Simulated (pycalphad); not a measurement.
Source of the numbers: pycalphad with the COST 507 light-alloy database (1999); pressure 1 atm. These are 1990s assessments: newer ones move some temperatures and phases. Amounts are mole fractions of atoms.

**Question.** Give the equilibrium state of Al-86.01Cu (wt.%) at 802 °C.

**Answer.** BCC_A2, fraction 0.828, with 86.4 Cu wt.%; GAMMA_H, fraction 0.172, with 83.9 Cu wt.%.

**Question.** Give the equilibrium state of Al-86.01Cu (wt.%) at 727 °C.

**Answer.** BCC_A2, fraction 0.629, with 87.2 Cu wt.%; GAMMA_D83, fraction 0.371, with 83.9 Cu wt.%.

Database names, with the compositions (at.%) that they take in these runs: GAMMA_H: Cu 69 Al 31; GAMMA_D83: Cu 69 Al 31. BCC_A2 is bcc.
